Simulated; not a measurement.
# Se on Ni(111): change of the work function, part 2 of 3

Wanted: Δφ(θ) for Se/Ni(111), starting from the fcc site.

Plane-wave DFT, PBE, built-in PAW.

So far, work function, upper face (eV): step 2 (the clean slab) 5.07.

### Step 3. Adsorbate added, k-mesh 6×6×1, coverage 0.25 ML

System of this step: Se/Ni(111). The cell holds 17 atoms: 16 Ni and 1 Se. Cell: a = 4.978 Å, b = 4.978 Å, c = 26.125 Å, α = 90.0°, β = 90.0°, γ = 60.0°. Vacuum lies along c.

The clean slab as it ended is repeated in the plane and the adsorbate is set on one face; the cell's size fixes the coverage, and the k-mesh shrinks with it to keep the sampling density about even. Adsorbate and upper layers relax, since the dipole depends on the height.

Input file input.yaml:

```yaml
crystal:
  lattice:
    - [4.9780317395, 0.0, 0.0]
    - [2.4890158698, 4.3111019473, 0.0]
    - [0.0, 0.0, 26.1247895049]
  atoms:
    - { symbol: Ni, position: [0.0, 0.0, 0.3445003834], spin: 0.7 }
    - { symbol: Ni, position: [0.1666666667, 0.1666666667, 0.4222913622], spin: 0.72 }
    - { symbol: Ni, position: [0.3333333333, 0.3333333333, 0.4998236913], spin: 0.72 }
    - { symbol: Ni, position: [0.0, 0.0, 0.5765775866], spin: 0.7 }
    - { symbol: Ni, position: [0.0, 0.5, 0.3445003834], spin: 0.7 }
    - { symbol: Ni, position: [0.1666666667, 0.6666666667, 0.4222913622], spin: 0.72 }
    - { symbol: Ni, position: [0.3333333333, 0.8333333333, 0.4998236913], spin: 0.72 }
    - { symbol: Ni, position: [0.0, 0.5, 0.5765775866], spin: 0.7 }
    - { symbol: Ni, position: [0.5, 0.0, 0.3445003834], spin: 0.7 }
    - { symbol: Ni, position: [0.6666666667, 0.1666666667, 0.4222913622], spin: 0.72 }
    - { symbol: Ni, position: [0.8333333333, 0.3333333333, 0.4998236913], spin: 0.72 }
    - { symbol: Ni, position: [0.5, 0.0, 0.5765775866], spin: 0.7 }
    - { symbol: Ni, position: [0.5, 0.5, 0.3445003834], spin: 0.7 }
    - { symbol: Ni, position: [0.6666666667, 0.6666666667, 0.4222913622], spin: 0.72 }
    - { symbol: Ni, position: [0.8333333333, 0.8333333333, 0.4998236913], spin: 0.72 }
    - { symbol: Ni, position: [0.5, 0.5, 0.5765775866], spin: 0.7 }
    - { symbol: Se, position: [0.1666666667, 0.1666666667, 0.6554996166] }
magnetization:
  spin_polarized: true
kpoints:
  mp_grid: { grid: [6, 6, 1] }
hamiltonian:
  xc: pbe
scf:
  occupations: { method: fermi_dirac, width: 0.1 }
  convergence: { dr2_threshold: 1.0e-08 }
efield:
  axis: 3
  dipole_correction: true
  ramp_position: 0.97
  ramp_width: 0.06
relax:
  f_tol: 0.02
  max_steps: 60
  constraints: [{ sites: [0, 1, 4, 5, 8, 9, 12, 13] }]
output:
  dos: { projected: true, e_range: [-8, 4] }
  write_potential: true
  write_density: true
  volumetric_format: npy
  elf: true
```

Run with:

```bash
dft run input.yaml --threads 4 --pin off --max-ram 6144MiB --backend cpu --events-out ev --progress --plain --runs-dir out
```

Numbers of over 12 decimals in the logs are rounded to 6 here.

The program printed:

```text
[...]
Crystal: 17 atoms, lattice volume = 560.659 Å³
Basis set: ecut = 420 eV, 10941 PW (Γ), exchange–correlation on 72×72×360 points (8 copies of the dense FFT grid, shifted against one another)
Bands: 190, of which v1, the nominal top of the filled ones, is band 152 counted from 1 (151 counted from 0)
Symmetry: 6 space group operations
k-points: 7 of 36 (time reversal used)
[...]
Starting moments: Σ|m| = 11.36 μB on 16 of 17 sites
[...]
SCF iter   1: F=—  HF=-98885.792871 eV  |F-HF|=—  |Δ(HF+E_count)|=         —  Δρ=2.51e-2 (↑1.22e-2 ↓2.51e-2)  dr2=2.41e1  dr2_m=7.38e-1  M=11.531 μB ∫|m|=12.139 μB  β_m=1.00  ethr=3.10e-3  p=-0.000 e·Å  D=-2.01e-7 V/Å  ΔV_dip=0.00 eV  dr2_dipole=2.95e0  V_vac-E_F(+/−)=7.11/7.11 eV  ⟨swp⟩=9.2  Hψ=13123  notcnv=0  defer=210
[...]
SCF iter  18: F=-98901.365013 eV  HF=-98901.365013 eV  |F-HF|=1.73e-9  |Δ(HF+E_count)|=  8.00e-10  Δρ=4.15e-7 (↑1.83e-7 ↓4.15e-7)  dr2=2.23e-9  dr2_m=1.17e-10  M=10.868 μB ∫|m|=12.402 μB  ethr=1.00e-12  p=-0.022 e·Å  D=-6.97e-3 V/Å  ΔV_dip=0.18 eV  dr2_dipole=1.03e-10  V_vac-E_F(+/−)=5.25/5.07 eV  ⟨swp⟩=13.6  Hψ=19508  notcnv=0
SCF 1 converged in 18 iterations: F = -98901.365013 eV  dr2 = 2.23e-9
[...]
relax step   1: F+E_penalty+E_count = -98901.36501348 eV  Δ(F+E_penalty+E_count) = +0.000e0 eV  max|allowed force component| = 2.596e0 eV/Å  Δτ_max = 0.0000 Å  (18 SCF iters, accepted)
[...]
SCF iter  15: F=-98901.762418 eV  HF=-98901.762418 eV  |F-HF|=9.60e-10  |Δ(HF+E_count)|=   7.25e-9  Δρ=6.61e-7 (↑2.63e-7 ↓6.61e-7)  dr2=2.76e-9  dr2_m=5.74e-10  M=10.579 μB ∫|m|=12.057 μB  ethr=1.00e-12  p=0.005 e·Å  D=1.50e-3 V/Å  ΔV_dip=-0.04 eV  dr2_dipole=3.29e-12  V_vac-E_F(+/−)=5.03/5.07 eV  ⟨swp⟩=11.2  Hψ=18100  notcnv=0
SCF 2 converged in 15 iterations: F = -98901.762418 eV  dr2 = 2.76e-9
relax step   2: F+E_penalty+E_count = -98901.76241825 eV  Δ(F+E_penalty+E_count) = -3.974e-1 eV  max|allowed force component| = 1.091e0 eV/Å  Δτ_max = 0.1956 Å  (15 SCF iters, accepted)
SCF iter   1: F=—  HF=-98901.832575 eV  |F-HF|=—  |Δ(HF+E_count)|=         —  Δρ=3.14e-3 (↑3.14e-3 ↓1.95e-3)  dr2=1.20e-1  dr2_m=2.46e-2  M=10.334 μB ∫|m|=11.793 μB  β_m=1.00  ethr=3.28e-4  p=0.005 e·Å  D=1.50e-3 V/Å  ΔV_dip=-0.04 eV  dr2_dipole=4.46e-2  V_vac-E_F(+/−)=5.00/5.04 eV  ⟨swp⟩=4.0  Hψ=5677  notcnv=0  defer=269
[...]
SCF iter  15: F=-98901.826169 eV  HF=-98901.826169 eV  |F-HF|=1.21e-9  |Δ(HF+E_count)|=   1.18e-8  Δρ=4.26e-7 (↑1.55e-7 ↓4.26e-7)  dr2=2.43e-9  dr2_m=1.27e-10  M=10.348 μB ∫|m|=11.783 μB  ethr=1.60e-12  p=0.017 e·Å  D=5.61e-3 V/Å  ΔV_dip=-0.15 eV  dr2_dipole=1.86e-11  V_vac-E_F(+/−)=4.92/5.07 eV  ⟨swp⟩=11.3  Hψ=17616  notcnv=0
SCF 3 converged in 15 iterations: F = -98901.826169 eV  dr2 = 2.43e-9
relax step   3: F+E_penalty+E_count = -98901.82616856 eV  Δ(F+E_penalty+E_count) = -6.375e-2 eV  max|allowed force component| = 2.734e-1 eV/Å  Δτ_max = 0.1117 Å  (15 SCF iters, accepted)
[...]
relax step   4: F+E_penalty+E_count = -98901.83327471 eV  Δ(F+E_penalty+E_count) = -7.106e-3 eV  max|allowed force component| = 6.195e-2 eV/Å  Δτ_max = 0.0146 Å  (14 SCF iters, accepted)
SCF iter   1: F=—  HF=-98901.834107 eV  |F-HF|=—  |Δ(HF+E_count)|=         —  Δρ=1.78e-4 (↑1.26e-4 ↓1.78e-4)  dr2=5.41e-4  dr2_m=1.67e-5  M=10.379 μB ∫|m|=11.821 μB  β_m=1.00  ethr=3.03e-6  p=0.015 e·Å  D=5.00e-3 V/Å  ΔV_dip=-0.13 eV  dr2_dipole=1.51e-5  V_vac-E_F(+/−)=4.94/5.07 eV  ⟨swp⟩=2.1  Hψ=4625  notcnv=0  defer=238
[...]
SCF iter  12: F=-98901.833729 eV  HF=-98901.833729 eV  |F-HF|=1.53e-9  |Δ(HF+E_count)|=   1.89e-9  Δρ=2.45e-7 (↑8.77e-8 ↓2.45e-7)  dr2=1.32e-9  dr2_m=3.85e-11  M=10.378 μB ∫|m|=11.820 μB  ethr=1.00e-12  p=0.015 e·Å  D=4.96e-3 V/Å  ΔV_dip=-0.13 eV  dr2_dipole=3.14e-10  V_vac-E_F(+/−)=4.94/5.07 eV  ⟨swp⟩=9.1  Hψ=15755  notcnv=0
SCF 5 converged in 12 iterations: F = -98901.833729 eV  dr2 = 1.32e-9
relax step   5: F+E_penalty+E_count = -98901.83372894 eV  Δ(F+E_penalty+E_count) = -4.542e-4 eV  max|allowed force component| = 7.978e-3 eV/Å  Δτ_max = 0.0043 Å  (12 SCF iters, accepted)
NSCF: frozen V_eff on 7 k-points
[...]
SCF converged after 12 iterations
Magnetization: 10.3783 μB (157.1891 up, 146.8109 down)
Absolute magnetization: 11.8277 μB (∫|ρ↑−ρ↓|, with the PAW one-centre terms)
[...]
Per-site moments (μB) at R_I (Å): [(0.708283, 1.026719), (0.752491, 1.025916), (0.706673, 1.023996), (0.548180, 0.941210), (0.708283, 1.026719), (0.722996, 1.023297), (0.706673, 1.023996), (0.548180, 0.941210), (0.708283, 1.026719), (0.722996, 1.023297), (0.706673, 1.023996), (0.548180, 0.941210), (0.740258, 1.026719), (0.722996, 1.023297), (0.560578, 1.018943), (0.751955, 1.023996), (0.058923, 0.941210)]
Free energy (F): -98901.833729 eV
[...]
Internal energy: -98900.922727 eV  (E = F + TS)
E sigma→0 (E₀):  -98901.378228 eV
Entropy (-TS):   -0.911002 eV (-53.588 meV/atom)
Fermi energy:    2.793957 eV
Dipole field:    D = 0.004975 V/Å  (p = 0.015416 e·Å, saw-weighted, corrected)
Work function:   Φ+ = 4.9403 eV   Φ− = 5.0702 eV
[...]
--- Forces (eV/Å), atoms counted from 1 ---
  atom   1  Ni    -0.00051737    -0.00029870     0.15099519
  atom   2  Ni    -0.00000000    -0.00000000    -0.09162167
  atom   3  Ni    -0.00170012    -0.00098157     0.00284023
  atom   4  Ni     0.00032303     0.00018650     0.00144246
  atom   5  Ni     0.00000000     0.00059740     0.15099519
  atom   6  Ni     0.01414875    -0.00816879    -0.16532636
  atom   7  Ni     0.00000000     0.00196313     0.00284023
  atom   8  Ni    -0.00000000    -0.00037300     0.00144246
  atom   9  Ni     0.00051737    -0.00029870     0.15099519
  atom  10  Ni     0.00000000     0.01633757    -0.16532636
  atom  11  Ni     0.00170012    -0.00098157     0.00284023
  atom  12  Ni    -0.00032303     0.00018650     0.00144246
  atom  13  Ni     0.00000000    -0.00000000     0.13309961
  atom  14  Ni    -0.01414875    -0.00816879    -0.16532636
  atom  15  Ni     0.00000000    -0.00000000    -0.00797847
  atom  16  Ni    -0.00000000     0.00000000    -0.00176002
  atom  17  Se    -0.00000000     0.00000000    -0.00160243
  max |Σ_I F_I| component: 8.40e-6 eV/Å
--- Band table (eV; the first three rows and the last of 14) ---
  k-point 0 ↑: bands = [... 148 lower, 2.3230, 2.3479, 2.3479, 2.3740, 2.3740, 2.3866, 2.4198, 2.4198, ... 34 higher]
  k-point 1 ↑: bands = [... 148 lower, 2.1826, 2.2127, 2.2406, 2.2492, 2.2776, 2.2811, 2.3989, 2.6107, ... 34 higher]
  k-point 2 ↑: bands = [... 148 lower, 2.0214, 2.1171, 2.1563, 2.1633, 2.1799, 2.2341, 2.2360, 2.4513, ... 34 higher]
  k-point 6 ↓: bands = [... 148 lower, 2.7834, 2.7837, 2.8141, 2.8283, 2.8397, 2.8601, 2.8732, 2.8820, ... 34 higher]
--- Relaxed structure (5 steps of the walk, 5 accepted, 0 SCFs on fresh bases) ---
  F+E_penalty+E_count = -98901.83372894 eV   max|allowed force component| = 7.978e-3 eV/Å
  atoms:
    - { symbol: Ni, position: [-1.7959490104491818e-17, -1.7959490104491818e-17, 0.3445003834] }
    - { symbol: Ni, position: [0.166667, 0.166667, 0.4222913622] }
    - { symbol: Ni, position: [0.333606, 0.333606, 0.499927] }
    - { symbol: Ni, position: [-0.00414633, -0.00414633, 0.577559] }
    - { symbol: Ni, position: [0.0, 0.500000, 0.3445003834] }
    - { symbol: Ni, position: [0.166667, 0.666667, 0.4222913622] }
    - { symbol: Ni, position: [0.333606, 0.832788, 0.499927] }
    - { symbol: Ni, position: [-0.00414633, 0.508293, 0.577559] }
    - { symbol: Ni, position: [0.500000, -1.7959490104895715e-17, 0.3445003834] }
    - { symbol: Ni, position: [0.666667, 0.166667, 0.4222913622] }
    - { symbol: Ni, position: [0.832788, 0.333606, 0.499927] }
    - { symbol: Ni, position: [0.508293, -0.00414633, 0.577559] }
    - { symbol: Ni, position: [0.500000, 0.500000, 0.3445003834] }
    - { symbol: Ni, position: [0.666667, 0.666667, 0.4222913622] }
    - { symbol: Ni, position: [0.833333, 0.833333, 0.499693] }
    - { symbol: Ni, position: [0.500000, 0.500000, 0.577472] }
    - { symbol: Se, position: [0.166667, 0.166667, 0.644268] }
```

Wall time 1.7 min (4 threads of AMD EPYC 9R45 (Zen 5), shared host); peak memory 3.2 GiB; 6.5 min of CPU time.

Relaxation path:

```csv
step,energy less that of the first step (eV),largest force component (eV/Å)
1,0.0000,2.5962
2,-0.3974,1.0907
3,-0.4612,0.2734
4,-0.4683,0.0619
5,-0.4687,0.0080
```

Forces are held to the 6 operations that the run works with; a distortion that breaks them can't arise in this run.

The atoms that moved most (Å):

```csv
atom,dx,dy,dz,length
Se17,0.000,0.000,-0.293,0.293
Ni4,-0.031,-0.018,0.026,0.044
Ni8,0.000,0.036,0.026,0.044
Ni12,0.031,-0.018,0.026,0.044
Ni16,0.000,0.000,0.023,0.023
```

Final coordinates:

```
Ni Se
1.0
     4.97803    0.00000    0.00000
     2.48902    4.31110    0.00000
     0.00000    0.00000   26.12479
Ni Se
16 1
Direct
  0.00000 0.00000 0.34450
  0.16667 0.16667 0.42229
  0.33361 0.33361 0.49993
  0.99585 0.99585 0.57756
  0.00000 0.50000 0.34450
  0.16667 0.66667 0.42229
  0.33361 0.83279 0.49993
  0.99585 0.50829 0.57756
  0.50000 0.00000 0.34450
  0.66667 0.16667 0.42229
  0.83279 0.33361 0.49993
  0.50829 0.99585 0.57756
  0.50000 0.50000 0.34450
  0.66667 0.66667 0.42229
  0.83333 0.83333 0.49969
  0.50000 0.50000 0.57747
  0.16667 0.16667 0.64427
```

This step gave:

```yaml
energy_at_zero_smearing: -98901.3782 eV
total_moment: 10.38 μB
work_function_upper_face: 4.940 eV
work_function_lower_face: 5.070 eV
dipole_along_the_normal: 0.01542 e·Å
step_between_the_vacuum_levels: -0.1300 eV
```

Running mean over 2.032 Å of the planar mean; the ramp of the sawtooth is left out. Electron's electrostatic potential energy less the Fermi level against z:

```csv
z (Å),electron's electrostatic potential energy less the Fermi level (eV)
4,5.07
5,5.07
6,5.02
7,4.38
8,-3.19
9,-10.1
10,-10.3
11,-10.4
12,-10.4
13,-10.4
14,-10.4
15,-10.4
16,-6.20
17,1.21
18,3.48
19,4.82
20,4.93
21,4.94
22,4.94
23,4.94
```

The density of states has structure finer than the step of the table below, so its rows give means over 0.25 eV, whole bins alone (the curve runs from -8 to 1.98 eV). Peaks (eV: height): total -2.200: 59.3, -2.110: 74.0, -2.050: 67.5, -1.290: 68.3, -1.080: 59.6, -0.810: 57.0, -0.660: 70.9; up -2.320: 32.8, -2.200: 47.6, -2.110: 47.2, -2.050: 39.2, -1.560: 29.9, -1.290: 39.8, -0.750: 40.6; down -1.710: 35.5, -1.380: 35.1, -1.080: 33.2, -0.930: 33.3, -0.030: 42.1, 0.120: 36.6, 0.330: 34.7.

The density of states by energy, zero at the Fermi level; means over each step; values in states/eV a cell:

```csv
energy (eV),total,up,down
-7.75,0.912,0.460,0.452
-7.50,0.939,0.471,0.468
-7.25,1.20,0.591,0.611
-7.00,2.65,1.31,1.34
-6.75,1.77,0.897,0.869
-6.50,2.19,1.11,1.08
-6.25,1.83,0.932,0.899
-6.00,3.40,1.61,1.78
-5.75,2.42,1.29,1.13
-5.50,3.09,1.69,1.40
-5.25,3.50,1.97,1.53
-5.00,8.43,5.11,3.31
-4.75,7.54,4.34,3.20
-4.50,12.9,9.54,3.32
-4.25,17.0,8.92,8.05
-4.00,20.9,13.2,7.73
-3.75,22.4,14.7,7.62
-3.50,22.8,12.2,10.6
-3.25,29.2,16.8,12.3
-3.00,27.3,13.0,14.3
-2.75,29.3,15.5,13.7
-2.50,36.1,21.2,14.9
-2.25,45.4,32.6,12.8
-2.00,46.1,25.7,20.4
-1.75,38.5,14.7,23.8
-1.50,45.8,19.4,26.4
-1.25,45.0,25.9,19.1
-1.00,44.1,23.8,20.3
-0.75,51.4,33.9,17.6
-0.50,37.0,13.6,23.3
-0.25,27.5,5.79,21.8
0.00,27.9,3.46,24.5
0.25,26.9,3.00,23.9
0.50,8.88,2.45,6.42
0.75,7.19,3.24,3.95
1.00,5.53,2.52,3.01
1.25,5.58,2.53,3.05
1.50,5.27,1.77,3.50
1.75,5.41,3.36,2.06
```

Projected DOS per atom over height of the atomic layer and energy from the Fermi level. Layers: Ni4 Ni4 Ni4 Ni4 Se from below.

Values in states/eV, 22 rows by 5 columns, each cell a mean:
```
0.26 0.25 0.21 0.25 0.31
0.26 0.25 0.24 0.26 0.36
0.36 0.30 0.32 0.29 0.39
0.86 0.87 0.88 0.95 0.77
1.92 1.76 1.66 1.55 0.64
2.62 2.21 2.35 2.48 0.58
3.36 2.68 2.62 3.00 0.44
3.41 2.44 2.55 2.67 0.43
2.88 2.12 2.18 2.68 0.39
2.57 2.49 2.40 2.40 0.52
1.56 1.90 1.90 1.90 0.91
1.27 1.69 1.80 1.50 1.36
0.99 1.63 1.48 1.08 1.18
0.61 1.33 1.18 0.90 1.42
0.36 0.63 0.67 0.60 1.16
0.27 0.41 0.42 0.39 0.58
0.17 0.14 0.16 0.19 0.28
0.11 0.22 0.21 0.15 0.12
0.10 0.14 0.14 0.11 0.09
0.10 0.16 0.17 0.10 0.08
0.04 0.10 0.11 0.04 0.02
0.02 0.09 0.09 0.02 0.01
```
Columns: height of the atomic layer (Å) from 9 to 16.8 (not evenly spaced); rows upwards: energy from the Fermi level (eV) from -7.96 to 1.95.

Projected DOS per atom, spin up over height of the atomic layer and energy from the Fermi level. Layers: Ni4 Ni4 Ni4 Ni4 Se from below.

Ten even steps from '_' (0.01 states/eV) to '@' (2.06 states/eV), each cell a mean:
```
__________
__________
__________
________..
____....::
++++++++..
@@####%%__
##++****..
##====**..
@@######..
==++++==..
----====--
--++==--::
..==--::::
..::::..--
__........
__________
__________
__________
__________
__________
__________
```
Columns: height of the atomic layer (Å) from 9 to 16.8 (not evenly spaced); rows upwards: energy from the Fermi level (eV) from -7.96 to 1.95.

Projected DOS per atom, spin down over height of the atomic layer and energy from the Fermi level. Layers: Ni4 Ni4 Ni4 Ni4 Se from below.

Ten even steps from '0' (0.01 states/eV) to '9' (1.84 states/eV), each cell a mean:
```
00000
00000
10001
34442
98760
86670
75561
97671
76670
34441
34443
24533
13223
12224
00112
00001
00000
00000
00000
00000
00000
00000
```
Columns: height of the atomic layer (Å) from 9 to 16.8 (not evenly spaced); rows upwards: energy from the Fermi level (eV) from -7.96 to 1.95.

Site moment by atom:

```csv
atom,site moment (μB)
Ni1,0.708
Ni2,0.752
Ni3,0.707
Ni4,0.548
Ni5,0.708
Ni6,0.723
Ni7,0.707
Ni8,0.548
Ni9,0.708
Ni10,0.723
Ni11,0.707
Ni12,0.548
Ni13,0.740
Ni14,0.723
Ni15,0.561
Ni16,0.752
Se17,0.059
```

Spin density in the ca plane at fractional y = 0.167, with atoms of Ni and Se within 0.2 Å of it.

Ten even steps from '0' (0.0 e/Å³) to '9' (2.0 e/Å³), each cell a mean:
```
00000000000000000000000000000000000000000000
00000000000000000000000000000000000000000000
00000000010000000000000000000000000000000000
00000000571000000000000000000000000000000000
00000001671000000000000000000000000000000000
00000000110000000000000000000000000000000000
00000000000000000000000000000000000000000000
00000000000000000000000000000000000000000000
00000000000000000000000000000000000000000000
00000000230000000000000000000000000000000000
00000001792000000000000000000000000000000000
00000000341000000000000000000000000000000000
00000000000000000000000000000000000000000000
```
Columns run along c (16.0 Å, from fractional 0.30 to 0.92 of the cell), rows up along a (5.0 Å). Atoms in or near the plane, at fractional coordinates: Ni at (0.42, 0.17), Ni at (0.42, 0.67), Se at (0.64, 0.17).

ELF in the ca plane at fractional y = 0.167, with atoms of Ni and Se within 0.2 Å of it. It is the smooth field of the valence electrons, not physical close to the nuclei.

Values, 7 rows by 16 columns, each cell a mean:
```
0.17 0.20 0.22 0.21 0.21 0.20 0.21 0.20 0.40 0.61 0.35 0.04 0.00 0.00 0.00 0.00
0.24 0.23 0.23 0.32 0.23 0.21 0.23 0.22 0.19 0.11 0.04 0.00 0.00 0.00 0.00 0.00
0.28 0.28 0.25 0.44 0.24 0.25 0.25 0.26 0.18 0.04 0.01 0.00 0.00 0.00 0.00 0.00
0.18 0.20 0.22 0.22 0.21 0.19 0.21 0.20 0.28 0.40 0.19 0.02 0.00 0.00 0.00 0.00
0.19 0.19 0.21 0.22 0.21 0.19 0.20 0.20 0.59 0.78 0.57 0.09 0.00 0.00 0.00 0.00
0.29 0.29 0.26 0.46 0.25 0.25 0.23 0.31 0.51 0.61 0.72 0.15 0.01 0.00 0.00 0.00
0.23 0.21 0.22 0.29 0.22 0.20 0.21 0.23 0.61 0.75 0.66 0.12 0.00 0.00 0.00 0.00
```
Columns run along c (16.0 Å, from fractional 0.30 to 0.92 of the cell), rows up along a (5.0 Å). Atoms in or near the plane, at fractional coordinates: Ni at (0.42, 0.17), Ni at (0.42, 0.67), Se at (0.64, 0.17).

Valence density in the ca plane at fractional y = 0.167, with atoms of Ni and Se within 0.2 Å of it. It is the smooth field of the valence electrons, not physical close to the nuclei.

Ten steps, logarithmic in the rise over the least value, from '0' (0 e/Å³) to '9' (39 e/Å³), each cell a mean:
```
01232111111112321112321111000000000000000000
01232111111112321112211000000000000000000000
00111112553111111111110000000000000000000000
00111115896211110001100000000000000000000000
00111115996211110001100000000000000000000000
00111113564111111111110000000000000000000000
01222111221112221112211000000000000000000000
01232111111112321112321111000000000000000000
00122111332111221111211232110000000000000000
00111114775111111001112476310000000000000000
00011115996211110000112599520000000000000000
00111114785211110001112477410000000000000000
00121111332111211111211233210000000000000000
```
Columns run along c (16.0 Å, from fractional 0.30 to 0.92 of the cell), rows up along a (5.0 Å). Atoms in or near the plane, at fractional coordinates: Ni at (0.42, 0.17), Ni at (0.42, 0.67), Se at (0.64, 0.17).

The relaxation took 5 steps and lowered the energy by 0.47 eV; the largest force on the free atoms ends at 0.0080 eV/Å.

By hand: a sheet of dipoles makes a step −p/(ε₀A) in the electron's potential. With e/ε₀ = 180.95 V·Å, p = 0.01542 e·Å and A = 21.46 Å², that is −180.95 × (0.01542) / 21.46 = -0.130 eV, and the two vacuum levels of the run differ by -0.130 eV.

The covered face has 4.94 eV, -0.13 eV against the clean one; the bare back face has moved by -0.01 eV, a measure of how thin the slab is.

(Part 2 of 3 ends here.)

[Logs are printed without paths, hosts, clocks, repeated set-up lines and the standing remarks that a program may print on its own settings, such as how far it seeks lower states.]

[Hosts, paths, dates, database ids (printed as entryN), source tags and the programs' standing remarks are cut or masked in the printed files.]

[Maps of the electrostatic potential energy from the program leave out the sawtooth potential of an applied field or a dipole correction, so their vacuum need not be flat; planar profiles and work functions include it.]

[The density of states shown here was stored with 400 of the rows of the run's finer table, so its peaks can read low, often by over a quarter, or be missed, and its means over a window can be off by a tenth or more.]
